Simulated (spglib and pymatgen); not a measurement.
## Nd₃Cu₄(P₂O)₂ structure problem

This cell was written in a non-standard basis with a shifted origin.

```xyz
13
Lattice="0.4732 -2.4531 3.1120 6.1466 11.9566 5.9318 2.6595 9.3161 9.4982" Properties=species:S:1:pos:R:3 pbc="T T T"
Cu     1.2894     0.8166     3.2265
Cu     3.1995     6.0682     4.5170
Cu     5.6924    11.4530    10.9415
Cu     7.6025    16.7045    12.2320
Nd     1.6093     1.5557     6.3193
Nd     5.3578    10.3655     7.5764
Nd     3.5342     7.1556     7.8822
O      5.5543     8.1942     8.3937
O      3.8108     6.8739    10.1768
P      7.8804    16.4531    14.5503
P      6.0494    13.0691    14.7201
P      3.6709    10.3841    10.4064
P      5.9751    11.3150    13.3486
```

Q: Reduce this cell to its standard setting and name the space group.

A: Tetragonal, point group 4/mmm, Pearson symbol tI26; the primitive cell holds 13 atoms. Sites, in one of the equivalent choices of origin:

Space group I4/mmm (No. 139); a = b = 3.991 Å, c = 26.542 Å, α = β = γ = 90.00°

| atom | site | symmetry | x | y | z |
|---|---|---|---|---|---|
| Nd | 4e | 4mm | 0.0000 | 0.0000 | 0.2952 |
| Nd | 2a | 4/mmm | 0.0000 | 0.0000 | 0.0000 |
| Cu | 8g | 2mm. | 0.0000 | 0.5000 | 0.0941 |
| P | 4e | 4mm | 0.0000 | 0.0000 | 0.4580 |
| P | 4e | 4mm | 0.0000 | 0.0000 | 0.1407 |
| O | 4d | -4m2 | 0.0000 | 0.5000 | 0.2500 |

Structure: Materials Project mp-1209832, relaxed with DFT. Worked out with spglib and pymatgen to 0.01 Å.
